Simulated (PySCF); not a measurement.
PySCF input:

```python
from pyscf import gto, scf, dft

mol = gto.M(
    atom='''
    Na   -0.00000000   -0.00000000   -0.16939466
    H     0.00000000    0.00000000    1.86334128
    ''',
    basis='def2-tzvpd',
    charge=-1,
    spin=1,
    symmetry='C2v',
    verbose=4,
)

mf = dft.UKS(mol, xc='bp86').density_fit(auxbasis='def2-universal-jkfit')
mf.grids.level = 3
mf.conv_tol = 1e-9
mf.max_cycle = 100
mf.max_memory = 1500
mf.kernel()
if not mf.converged:
    mf = mf.newton()
    mf.kernel(mf.make_rdm1())
mf.analyze()
```

### Question
Predict the final energy.

### Answer
-162.87359 Eh (BP86/def2-TZVPD).
